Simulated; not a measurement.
## Sc on Cu(110): change of the work function

Wanted: Δφ(θ) for Sc/Cu(110), starting from the longbridge site.

Program: an electronic-structure code. Level of theory: plane-wave DFT, r2SCAN, built-in PAW, in the first sound run; inputs show where later runs differ. Results are calculated unless marked as measured.

### 1. The structure

The cell holds 5 atoms: 5 Cu. Cell: a = 3.610 Å, b = 2.553 Å, c = 23.105 Å, α = 90.0°, β = 90.0°, γ = 90.0°. Vacuum lies along c.

### 2. The clean slab

The bare slab comes first, as the zero from which every change is counted. The two lowest layers are held at bulk places and the upper ones relax. The dipole correction removes the false field that a one-sided slab makes across the periodic vacuum, so each face gets a flat vacuum level of its own.

Input file input.yaml:

```yaml
crystal:
  lattice:
    - [3.61, 0.0, 0.0]
    - [0.0, 2.5526554801, 0.0]
    - [0.0, 0.0, 23.1053109602]
  atoms:
    - { symbol: Cu, position: [0.0, 0.0, 0.3895208342] }
    - { symbol: Cu, position: [0.5, 0.5, 0.4447604171] }
    - { symbol: Cu, position: [0.0, 0.0, 0.5] }
    - { symbol: Cu, position: [0.5, 0.5, 0.5552395829] }
    - { symbol: Cu, position: [0.0, 0.0, 0.6104791658] }
kpoints:
  mp_grid: { grid: [8, 12, 1] }
hamiltonian:
  xc: r2scan
scf:
  occupations: { method: fermi_dirac, width: 0.1 }
  convergence: { dr2_threshold: 1.0e-08 }
efield:
  axis: 3
  dipole_correction: true
  ramp_position: 0.97
  ramp_width: 0.06
relax:
  f_tol: 0.02
  max_steps: 60
  constraints: [{ sites: [0, 1] }]
output:
  write_potential: true
  write_density: true
  volumetric_format: npy
```

Run with:

```console
$ dft run input.yaml --threads 4 --pin off --max-ram 12288MiB --backend cpu --events-out ev --progress --plain --runs-dir out
```

Numbers of over 12 decimals in the logs are rounded to 6 here.

What it wrote:

```text
Engine: dft, aarch64-unknown-linux-gnu
Pseudopotentials: kind: paw
Pseudopotential: Cu, paw, valence charge 19, recommended cutoff 500 eV (meta_gga), Cu.paw
Functional definition: r2SCAN
  parameter k0 = 0.174
  parameter k1 = 0.065
  parameter a1 = 4.9479
  exchange = r2scan_x(k0 = k0, k1 = k1, a1 = a1)
  correlation = r2scan_c
Crystal: 5 atoms, lattice volume = 212.917 Å³
Basis set: ecut = 500 eV, 5417 PW (Γ), exchange–correlation on 108×80×720 points (64 copies of the dense FFT grid, shifted against one another)
Bands: 57, of which v1, the nominal top of the filled ones, is band 48 counted from 1 (47 counted from 0)
Symmetry: 4 space group operations
k-points: 35 of 96
Non-local potential: Cu, projectors of the file, l = 0: 3, l = 1: 2, l = 2: 3, l = 3: 1
PAW form: soft (Blöchl's): semilocal exchange-correlation on the pseudo side does not see the compensation charge
PAW frozen core: Cu, regenerated for the run's functional (the file was generated under x = pbe(κ = 0.804, μ = 0.219515), c = pbe(β = 0.066725))
PAW one-centre angular grid: Cu, 590 points (default); XC on 160 Gauss nodes
Initial density: superposition of atomic densities (neutral atoms: chi_scale 0, normalization atom), corrected by the library's trained network
Initial wavefunctions: pseudopotential atomic-orbital guess
Functional: x = r2scan, c = r2scan; τ floored in thin density (d = 2e-4 eV/Å³)
SCF iter   1: F=—  HF=-33154.084363 eV  |F-HF|=—  |Δ(HF+E_count)|=         —  Δρ=2.34e-2  dr2=6.72e-1  dr2_τ=5.08e-3  ethr=1.77e-3  p=0.000 e·Å  D=5.22e-14 V/Å  ΔV_dip=-0.00 eV  dr2_dipole=1.18e-9  V_vac-E_F(+/−)=4.58/4.58 eV  ⟨swp⟩=8.5  Hψ=8610  notcnv=0  defer=29
efield: sawtooth ramp at fractional position 0.9700 (set: `efield.ramp_position`, or a place that a band, a saddle search or an elastic batch's reference lends), width 0.0600; the density the first Hamiltonian is built on has a dipole p = 0.000 e·Å; the dipole correction subtracts the counter field D = 5.22e-14 V/Å, which shifts the + side's vacuum level by -0.00 eV against the − side's; the planar-averaged density in the ramp window peaks in size at 2.1e-6 e/Å³
preconditioner: auto → LDOS  [metal: Δε(μ)=0.048 eV  Ē_g=8.131 eV  σ=0.100 eV  W_gap=0.12  n_scr=38 (ndim 8)  ℏωp=18.9 eV  f_vac=0.661  D(μ)=1.78/eV (n_scr^D=8)  β→1.0]
SCF iter   2: F=—  HF=-33155.043892 eV  |F-HF|=—  |Δ(HF+E_count)|=   9.60e-1  Δρ=6.29e-2  dr2=4.72e0  dr2_τ=2.25e-2  ethr=7.07e-4  p=0.000 e·Å  D=2.07e-6 V/Å  ΔV_dip=-0.00 eV  dr2_dipole=4.90e-9  V_vac-E_F(+/−)=3.78/3.78 eV  ⟨swp⟩=3.0  Hψ=5315  notcnv=0  defer=67  recentre
SCF iter   3: F=—  HF=-33154.005104 eV  |F-HF|=—  |Δ(HF+E_count)|=    1.04e0  Δρ=7.35e-3  dr2=6.97e-2  dr2_τ=6.29e-4  ethr=7.07e-4  p=-0.000 e·Å  D=-3.85e-6 V/Å  ΔV_dip=0.00 eV  dr2_dipole=2.77e-10  V_vac-E_F(+/−)=4.44/4.44 eV  ⟨swp⟩=3.0  Hψ=5085  notcnv=0  defer=70
SCF iter   4: F=—  HF=-33153.991252 eV  |F-HF|=—  |Δ(HF+E_count)|=   1.39e-2  Δρ=1.46e-3  dr2=3.06e-3  dr2_τ=1.57e-5  ethr=7.34e-5  p=0.000 e·Å  D=2.28e-6 V/Å  ΔV_dip=-0.00 eV  dr2_dipole=8.30e-10  V_vac-E_F(+/−)=4.32/4.32 eV  ⟨swp⟩=2.0  Hψ=3414  notcnv=0  defer=70
SCF iter   5: F=—  HF=-33153.990850 eV  |F-HF|=—  |Δ(HF+E_count)|=   4.02e-4  Δρ=4.51e-4  dr2=5.14e-4  dr2_τ=3.65e-6  ethr=3.22e-6  p=0.000 e·Å  D=5.54e-7 V/Å  ΔV_dip=-0.00 eV  dr2_dipole=6.43e-11  V_vac-E_F(+/−)=4.31/4.31 eV  ⟨swp⟩=2.0  Hψ=2953  notcnv=0  defer=70
SCF iter   6: F=—  HF=-33153.991049 eV  |F-HF|=—  |Δ(HF+E_count)|=   1.99e-4  Δρ=2.76e-4  dr2=9.05e-5  dr2_τ=1.14e-6  ethr=5.41e-7  p=-0.000 e·Å  D=-9.35e-7 V/Å  ΔV_dip=0.00 eV  dr2_dipole=9.34e-11  V_vac-E_F(+/−)=4.28/4.28 eV  ⟨swp⟩=2.0  Hψ=3032  notcnv=0  defer=70
SCF iter   7: F=—  HF=-33153.991073 eV  |F-HF|=—  |Δ(HF+E_count)|=   2.45e-5  Δρ=1.09e-4  dr2=1.44e-5  dr2_τ=1.35e-7  ethr=9.53e-8  p=0.000 e·Å  D=1.90e-7 V/Å  ΔV_dip=-0.00 eV  dr2_dipole=3.45e-12  V_vac-E_F(+/−)=4.28/4.28 eV  ⟨swp⟩=2.0  Hψ=2891  notcnv=0  defer=70
SCF iter   8: F=—  HF=-33153.991075 eV  |F-HF|=—  |Δ(HF+E_count)|=   1.59e-6  Δρ=2.99e-5  dr2=1.13e-6  dr2_τ=1.23e-8  ethr=1.51e-8  p=0.000 e·Å  D=3.85e-8 V/Å  ΔV_dip=-0.00 eV  dr2_dipole=1.51e-13  V_vac-E_F(+/−)=4.28/4.28 eV  ⟨swp⟩=2.0  Hψ=2902  notcnv=0  defer=70
SCF iter   9: F=—  HF=-33153.991084 eV  |F-HF|=—  |Δ(HF+E_count)|=   8.95e-6  Δρ=7.23e-6  dr2=3.12e-7  dr2_τ=2.37e-9  ethr=1.19e-9  p=-0.000 e·Å  D=-1.68e-7 V/Å  ΔV_dip=0.00 eV  dr2_dipole=5.69e-12  V_vac-E_F(+/−)=4.28/4.28 eV  ⟨swp⟩=3.6  Hψ=4588  notcnv=0  defer=70
SCF iter  10: F=—  HF=-33153.991084 eV  |F-HF|=—  |Δ(HF+E_count)|=   1.70e-7  Δρ=3.96e-6  dr2=2.76e-8  dr2_τ=3.15e-10  ethr=3.28e-10  p=0.000 e·Å  D=3.87e-8 V/Å  ΔV_dip=-0.00 eV  dr2_dipole=1.65e-12  V_vac-E_F(+/−)=4.29/4.29 eV  ⟨swp⟩=2.0  Hψ=2899  notcnv=0  defer=70
SCF iter  11: F=-33153.991084 eV  HF=-33153.991084 eV  |F-HF|=5.65e-9  |Δ(HF+E_count)|=   1.17e-8  Δρ=6.43e-7  dr2=7.10e-10  dr2_τ=2.29e-11  ethr=1.05e-11  p=0.000 e·Å  D=9.96e-8 V/Å  ΔV_dip=-0.00 eV  dr2_dipole=1.43e-13  V_vac-E_F(+/−)=4.28/4.28 eV  ⟨swp⟩=9.1  Hψ=12826  notcnv=0
SCF 1 converged in 11 iterations: F = -33153.991084 eV  dr2 = 7.10e-10
  greatest PAW one-centre occupation: 1.000 electrons in one spin orbital (limit 2), on the Cu atom at site 4 (counted from 0), in its partial waves of l = 0
relax step   1: F+E_penalty+E_count = -33153.99108416 eV  Δ(F+E_penalty+E_count) = +0.000e0 eV  max|allowed force component| = 6.453e-1 eV/Å  Δτ_max = 0.0000 Å  (11 SCF iters, accepted)
Initial density: handed on by an earlier stage of this run
Initial wavefunctions: those handed on with the density
iter 1 solved again at ethr=9.72e-5 eV; its pass at ethr=3.10e-3 eV (dr2=9.24e-2 eV) is discarded
SCF iter   1: F=—  HF=-33153.744581 eV  |F-HF|=—  |Δ(HF+E_count)|=         —  Δρ=4.97e-3  dr2=8.35e-2  dr2_τ=4.50e-1  ethr=9.72e-5  p=0.000 e·Å  D=2.92e-7 V/Å  ΔV_dip=-0.00 eV  dr2_dipole=1.68e-2  V_vac-E_F(+/−)=4.28/4.28 eV  ⟨swp⟩=1.7  Hψ=6951  notcnv=0  defer=70
efield: sawtooth ramp at fractional position 0.9700 (set: `efield.ramp_position`, or a place that a band, a saddle search or an elastic batch's reference lends), width 0.0600; the density the first Hamiltonian is built on has a dipole p = 0.000 e·Å; the dipole correction subtracts the counter field D = 2.92e-7 V/Å, which shifts the + side's vacuum level by -0.00 eV against the − side's; the planar-averaged density in the ramp window peaks in size at 1.6e-6 e/Å³
preconditioner: auto → LDOS  [metal: Δε(μ)=0.005 eV  Ē_g=7.937 eV  σ=0.100 eV  W_gap=0.01  n_scr=38 (ndim 8)  ℏωp=18.9 eV  f_vac=0.664  D(μ)=1.90/eV (n_scr^D=8)  β→1.0]
[...]
SCF iter   6: F=—  HF=-33154.050497 eV  |F-HF|=—  |Δ(HF+E_count)|=   7.89e-6  Δρ=3.61e-5  dr2=1.66e-6  dr2_τ=2.71e-8  ethr=1.11e-8  p=-0.005 e·Å  D=-3.97e-3 V/Å  ΔV_dip=0.09 eV  dr2_dipole=5.75e-9  V_vac-E_F(+/−)=4.41/4.32 eV  ⟨swp⟩=3.4  Hψ=4380  notcnv=0  defer=65
SCF iter   7: F=—  HF=-33154.050507 eV  |F-HF|=—  |Δ(HF+E_count)|=   9.50e-6  Δρ=1.13e-5  dr2=2.16e-7  dr2_τ=3.40e-9  ethr=1.74e-9  p=-0.005 e·Å  D=-4.00e-3 V/Å  ΔV_dip=0.09 eV  dr2_dipole=1.15e-8  V_vac-E_F(+/−)=4.41/4.32 eV  ⟨swp⟩=2.0  Hψ=2775  notcnv=0  defer=65
SCF iter   8: F=—  HF=-33154.050507 eV  |F-HF|=—  |Δ(HF+E_count)|=   8.30e-8  Δρ=6.55e-6  dr2=9.04e-8  dr2_τ=4.86e-10  ethr=2.27e-10  p=-0.005 e·Å  D=-4.00e-3 V/Å  ΔV_dip=0.09 eV  dr2_dipole=1.14e-8  V_vac-E_F(+/−)=4.41/4.32 eV  ⟨swp⟩=2.0  Hψ=2910  notcnv=0  defer=65
SCF iter   9: F=—  HF=-33154.050507 eV  |F-HF|=—  |Δ(HF+E_count)|=   7.23e-9  Δρ=2.06e-6  dr2=1.44e-8  dr2_τ=1.23e-10  ethr=9.51e-11  p=-0.005 e·Å  D=-4.00e-3 V/Å  ΔV_dip=0.09 eV  dr2_dipole=2.46e-9  V_vac-E_F(+/−)=4.41/4.32 eV  ⟨swp⟩=2.0  Hψ=2650  notcnv=0  defer=65
SCF iter  10: F=-33154.050507 eV  HF=-33154.050507 eV  |F-HF|=1.55e-9  |Δ(HF+E_count)|=  4.22e-10  Δρ=7.70e-7  dr2=1.50e-9  dr2_τ=1.50e-11  ethr=1.05e-11  p=-0.005 e·Å  D=-4.00e-3 V/Å  ΔV_dip=0.09 eV  dr2_dipole=2.59e-10  V_vac-E_F(+/−)=4.41/4.32 eV  ⟨swp⟩=9.0  Hψ=12932  notcnv=0
SCF 4 converged in 10 iterations: F = -33154.050507 eV  dr2 = 1.50e-9
relax step   4: F+E_penalty+E_count = -33154.05050689 eV  Δ(F+E_penalty+E_count) = -4.056e-4 eV  max|allowed force component| = 4.252e-3 eV/Å  Δτ_max = 0.0120 Å  (10 SCF iters, accepted)
NSCF: frozen V_eff on 35 k-points
the search or the solves at the SCF's close seem to have found levels that the self-consistency loop had missed (the run counts 1). By its estimate they hold under 1e-12 electrons; where the run keeps them, the occupations were computed again with them
iter 1 solved again at ethr=1.57e-12 eV; its pass at ethr=3.10e-3 eV (dr2=1.49e-9 eV) is discarded
SCF iter   1: F=—  HF=-33154.050507 eV  |F-HF|=—  |Δ(HF+E_count)|=         —  Δρ=7.70e-7  dr2=1.50e-9  dr2_τ=1.50e-11  ethr=1.57e-12  p=-0.005 e·Å  D=-4.00e-3 V/Å  ΔV_dip=0.09 eV  dr2_dipole=2.59e-10  V_vac-E_F(+/−)=4.41/4.32 eV  ⟨swp⟩=1.9  Hψ=7400  notcnv=0
efield: sawtooth ramp at fractional position 0.9700 (kept from the solve that this one continues, or follows in the run), width 0.0600; the density the first Hamiltonian is built on has a dipole p = -0.005 e·Å; the dipole correction subtracts the counter field D = -4.00e-3 V/Å, which shifts the + side's vacuum level by +0.09 eV against the − side's; the planar-averaged density in the ramp window peaks in size at 6.5e-6 e/Å³
preconditioner: auto → LDOS  [metal: Δε(μ)=0.017 eV  Ē_g=8.024 eV  σ=0.100 eV  W_gap=0.04  n_scr=38 (ndim 8)  ℏωp=18.9 eV  f_vac=0.668  D(μ)=1.90/eV (n_scr^D=8)  β→1.0]
iter 2 met the thresholds in force, and the SCF goes on: an eigenvalue changes by 6.60 meV, over its tolerance of 3.16 meV (output.eigenvalues, Limitations)
SCF iter   2: F=-33154.050507 eV  HF=-33154.050507 eV  |F-HF|=6.06e-9  |Δ(HF+E_count)|=   3.43e-9  Δρ=2.10e-6  dr2=5.63e-9  dr2_τ=3.13e-11  ethr=1.57e-12  p=-0.005 e·Å  D=-3.99e-3 V/Å  ΔV_dip=0.09 eV  dr2_dipole=6.05e-11  V_vac-E_F(+/−)=4.41/4.32 eV  ⟨swp⟩=9.0  Hψ=12703  notcnv=0  recentre
iter 3 met the thresholds in force, and the SCF goes on: an eigenvalue changes by 6.72 meV, over its tolerance of 3.16 meV (output.eigenvalues, Limitations)
SCF iter   3: F=-33154.050507 eV  HF=-33154.050507 eV  |F-HF|=5.53e-10  |Δ(HF+E_count)|=   1.11e-9  Δρ=2.54e-7  dr2=9.23e-11  dr2_τ=1.05e-12  ethr=1.57e-12  p=-0.005 e·Å  D=-3.99e-3 V/Å  ΔV_dip=0.09 eV  dr2_dipole=1.84e-12  V_vac-E_F(+/−)=4.41/4.32 eV  ⟨swp⟩=6.3  Hψ=12262  notcnv=0
Mixer restart at iter 3: flushing history
SCF iter   4: F=-33154.050507 eV  HF=-33154.050507 eV  |F-HF|=3.51e-9  |Δ(HF+E_count)|=   1.24e-9  Δρ=7.15e-7  dr2=2.71e-9  dr2_τ=4.11e-12  ethr=1.00e-12  p=-0.005 e·Å  D=-3.99e-3 V/Å  ΔV_dip=0.09 eV  dr2_dipole=8.28e-10  V_vac-E_F(+/−)=4.41/4.32 eV  ⟨swp⟩=6.6  Hψ=12273  notcnv=0
SCF 5 converged in 4 iterations: F = -33154.050507 eV  dr2 = 2.71e-9
NSCF: frozen V_eff on 35 k-points
the band table was solved once a step of the walk had ended and its energy, with any forces and stress, was formed, with the checks that follow a solve (8582 applications of the Hamiltonian). They found nothing against the state; the energy, forces and stress were not computed again (output.eigenvalues in the input reference)
WARN: The output density's exchange-correlation potential varies sharply where the density is thin. Do not read a vacuum level from v_tot or v_xc, or from such a field of the output density. On a cell that repeats whose density bears no net charge and no dipole along the vacuum's axis use v_es (v_loc + v_h of the components); under efield.dipole_correction with no amplitude use v_es + v_field, which holds any externa [...]
SCF converged after 4 iterations
an eigenvalue changed by more than its tolerance at an iteration that met the thresholds in force, so the SCF went on 2 times, its first undamped step at iteration 3: the last check found none over its tolerance
Free energy (F): -33154.050507 eV
Harris-Foulkes:  -33154.050507 eV  (|F-HF|=3.51e-9)
Internal energy: -33153.989629 eV  (E = F + TS)
E sigma→0 (E₀):  -33154.020068 eV
Entropy (-TS):   -0.060877 eV (-12.175 meV/atom)
Fermi energy:    1.472797 eV
Dipole field:    D = -0.004030 V/Å  (p = -0.004742 e·Å, saw-weighted, corrected)
Work function:   Φ+ = 4.4090 eV   Φ− = 4.3159 eV
Levels:          The Fermi level and band energies are counted from a zero that moves with the ramp; work functions are not
--- Per-component energies (eV) ---
  E_band       = -3345.034876
  E_kinetic    = 1497.224228
  E_local      = -204785.025588  (includes V_loc(G=0)·N_el)
  E_nonlocal   = 1988.822260
  E_hartree    = 100501.307747
  E_xc         = -413.920356
  E_vxc        = -616.216641  (∫ρ·V_xc dr)
  E_paw        = -8402.123004  (= ΣΔE_a)
  E_vpaw       = -2477.095173  (= ΣTr[D̂ρ^β])
  E_aug_tail   = 0.000729  (compensation charges beyond the density's cutoff)
  E_vtau       = 44.667513  (kinetic-family band-sum trace: ∫τ·v_τ [+ j·A + Jᵃ·Aᵃ] dr)
  E_efield     = 0.000010  (sawtooth field / dipole correction)
  E_vefield    = -0.020192  (∫n·V_field dr)
  E_ewald      = 76461.229884
  E_core_change = -1.505540  (= ΣΔE_core)
  E_smearing   = -0.060877  (= −TS)
  E_closure    = 0.000000  (closes the sum)
  Σ components = -33154.050507   (vs F -33154.050507, Δ=0.00e0)
--- Forces (eV/Å), atoms counted from 1 ---
  atom   1  Cu     0.00000000     0.00000000     0.52120210
  atom   2  Cu     0.00000000     0.00000000    -0.51924102
  atom   3  Cu     0.00000000     0.00000000    -0.00425297
  atom   4  Cu     0.00000000     0.00000000     0.00095107
  atom   5  Cu     0.00000000     0.00000000     0.00133416
  max |Σ_I F_I| component: 6.65e-6 eV/Å
--- Band table (eV; the first three rows and the last of 35) ---
  k-point 0: bands = [... 44 lower, -0.1830, -0.0824, 0.0301, 0.2603, 2.1620, 4.2018, 4.7766, 5.9537, ... 5 higher]
  k-point 1: bands = [... 44 lower, -0.2139, -0.0922, -0.0208, 0.3456, 2.3331, 4.5478, 4.9373, 6.1137, ... 5 higher]
  k-point 2: bands = [... 44 lower, -0.2569, -0.2044, 0.0088, 0.5820, 2.8208, 5.4056, 5.4624, 6.5898, ... 5 higher]
  k-point 34: bands = [... 44 lower, 0.0733, 1.5972, 1.8501, 4.1762, 4.7006, 5.7211, 5.8377, 6.5220, ... 5 higher]
--- Relaxed structure (4 steps of the walk, 4 accepted, 0 SCFs on fresh bases) ---
  F+E_penalty+E_count = -33154.05050689 eV   max|allowed force component| = 4.252e-3 eV/Å
  atoms:
    - { symbol: Cu, position: [0.0, 0.0, 0.3895208342] }
    - { symbol: Cu, position: [0.5, 0.5, 0.4447604171] }
    - { symbol: Cu, position: [0.0, 0.0, 0.497313] }
    - { symbol: Cu, position: [0.5, 0.5, 0.554470] }
    - { symbol: Cu, position: [0.0, 0.0, 0.602513] }
```

Elapsed: 2.3 min, on 4 threads of Arm Neoverse V1, shared host; peak memory 1.2 GiB.

Step by step:

| step | energy less that of the first step (eV) | largest force component (eV/Å) |
| --- | --- | --- |
| 1 | 0.0000 | 0.6453 |
| 2 | -0.0370 | 0.4051 |
| 3 | -0.0590 | 0.0598 |
| 4 | -0.0594 | 0.0043 |

Forces are held to the 4 operations that the run works with; a distortion that breaks them can't arise in this run.

The atoms that moved most (Å):

```
atom     dx     dy      dz  length
 Cu5  0.000  0.000  -0.184   0.184
 Cu3  0.000  0.000  -0.062   0.062
 Cu4  0.000  0.000  -0.018   0.018
```

Final coordinates:

```xyz
5
Lattice="3.6100 0.0000 0.0000 0.0000 2.5527 0.0000 0.0000 0.0000 23.1053" Properties=species:S:1:pos:R:3
Cu    0.0000    0.0000    9.0000
Cu    1.8050    1.2763   10.2763
Cu    0.0000    0.0000   11.4906
Cu    1.8050    1.2763   12.8112
Cu    0.0000    0.0000   13.9212
```

This step gave:

```
energy at zero smearing        : -33154.0201 eV
work function, upper face      : 4.409 eV
work function, lower face      : 4.316 eV
dipole along the normal        : -0.004742 e·Å
step between the vacuum levels : 0.09312 eV
```

Running mean over 1.276 Å of the planar mean; the ramp of the sawtooth is left out. Electron's electrostatic potential energy less the Fermi level against z:

| z (Å) | electron's electrostatic potential energy less the Fermi level (eV) |
| --- | --- |
| 3 | 4.32 |
| 4 | 4.32 |
| 5 | 4.31 |
| 6 | 4.30 |
| 7 | 4.08 |
| 8 | 0.961 |
| 9 | -7.35 |
| 10 | -8.61 |
| 11 | -9.22 |
| 12 | -8.32 |
| 13 | -9.70 |
| 14 | -7.69 |
| 15 | 1.64 |
| 16 | 4.22 |
| 17 | 4.39 |
| 18 | 4.41 |
| 19 | 4.41 |
| 20 | 4.41 |

The relaxation took 4 steps and lowered the energy by 0.059 eV; the largest force on the free atoms ends at 0.0043 eV/Å.

The work function of the upper face is 4.41 eV.

(Part 1 of 5 ends here.)

[Logs are printed without paths, hosts, clocks, repeated set-up lines and the standing remarks that a program may print on its own settings, such as how far it seeks lower states.]

[Hosts, paths, dates, database ids (printed as entryN), source tags and the programs' standing remarks are cut or masked in the printed files.]

[Maps of the electrostatic potential energy from the program leave out the sawtooth potential of an applied field or a dipole correction, so their vacuum need not be flat; planar profiles and work functions include it.]
